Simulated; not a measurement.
## TiSi structure problem

An unreduced description of a crystal follows.

```yaml
crystal:
  lattice:
    - [-0.63848, 5.96350, -1.49481]
    - [2.45885, 2.58222, 0.54640]
    - [-4.13518, 5.32392, -6.55145]
  atoms:
    - { symbol: Si, position: [0.84143, 0.42842, 0.53237] }
    - { symbol: Si, position: [0.84143, 0.92842, 0.69922] }
    - { symbol: Ti, position: [0.84143, 0.92842, 0.97157] }
    - { symbol: Ti, position: [0.84143, 0.42842, 0.26003] }
```

### Question
Reduce this cell to its standard setting and name the space group.

### Answer
Orthorhombic, point group mmm, Pearson symbol oS8; the primitive cell holds 4 atoms. Sites, in one of the equivalent choices of origin:

Space group Cmcm (No. 63); a = 3.5224 Å, b = 9.4003 Å, c = 3.6073 Å, α = β = γ = 90.00°

| atom | site | symmetry | x | y | z |
|---|---|---|---|---|---|
| Si | 4c | m2m | 0.0000 | 0.5834 | 0.2500 |
| Ti | 4c | m2m | 0.0000 | 0.1442 | 0.7500 |

The structure was relaxed: PBE, not spin-polarised, no dispersion term. These elements were put into this structure type; it need not be a real phase. By spglib and pymatgen, symprec 0.01 Å.
